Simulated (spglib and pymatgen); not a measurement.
TbFe₄(CuO₄)₃ in Im-3

Space group Im-3 (No. 204); a = b = c = 7.4563 Å, α = β = γ = 90.00°

```csv
atom,site,symmetry,x,y,z
Tb,2a,m-3.,0.0000,0.0000,0.0000
Fe,8c,.-3.,0.2500,0.2500,0.2500
Cu,6b,mmm..,0.0000,0.0000,0.5000
O,24g,m..,0.0000,0.1651,0.3082
```

Generate every atomic position in the conventional cell.

40 atoms, in fractional coordinates:

| atom | x | y | z |
|---|---|---|---|
| Tb | 0.0000 | 0.0000 | 0.0000 |
| Tb | 0.5000 | 0.5000 | 0.5000 |
| Fe | 0.2500 | 0.2500 | 0.2500 |
| Fe | 0.2500 | 0.2500 | 0.7500 |
| Fe | 0.2500 | 0.7500 | 0.2500 |
| Fe | 0.2500 | 0.7500 | 0.7500 |
| Fe | 0.7500 | 0.2500 | 0.2500 |
| Fe | 0.7500 | 0.2500 | 0.7500 |
| Fe | 0.7500 | 0.7500 | 0.2500 |
| Fe | 0.7500 | 0.7500 | 0.7500 |
| Cu | 0.0000 | 0.0000 | 0.5000 |
| Cu | 0.0000 | 0.5000 | 0.0000 |
| Cu | 0.0000 | 0.5000 | 0.5000 |
| Cu | 0.5000 | 0.0000 | 0.0000 |
| Cu | 0.5000 | 0.0000 | 0.5000 |
| Cu | 0.5000 | 0.5000 | 0.0000 |
| O | 0.0000 | 0.1651 | 0.3082 |
| O | 0.0000 | 0.1651 | 0.6918 |
| O | 0.0000 | 0.8349 | 0.3082 |
| O | 0.0000 | 0.8349 | 0.6918 |
| O | 0.1651 | 0.3082 | 0.0000 |
| O | 0.1651 | 0.6918 | 0.0000 |
| O | 0.1918 | 0.5000 | 0.3349 |
| O | 0.1918 | 0.5000 | 0.6651 |
| O | 0.3082 | 0.0000 | 0.1651 |
| O | 0.3082 | 0.0000 | 0.8349 |
| O | 0.3349 | 0.1918 | 0.5000 |
| O | 0.3349 | 0.8082 | 0.5000 |
| O | 0.5000 | 0.3349 | 0.1918 |
| O | 0.5000 | 0.3349 | 0.8082 |
| O | 0.5000 | 0.6651 | 0.1918 |
| O | 0.5000 | 0.6651 | 0.8082 |
| O | 0.6651 | 0.1918 | 0.5000 |
| O | 0.6651 | 0.8082 | 0.5000 |
| O | 0.6918 | 0.0000 | 0.1651 |
| O | 0.6918 | 0.0000 | 0.8349 |
| O | 0.8082 | 0.5000 | 0.3349 |
| O | 0.8082 | 0.5000 | 0.6651 |
| O | 0.8349 | 0.3082 | 0.0000 |
| O | 0.8349 | 0.6918 | 0.0000 |

Coordinates from mp-1105642 of the Materials Project (computed, not measured). Worked out with spglib and pymatgen to 0.01 Å.
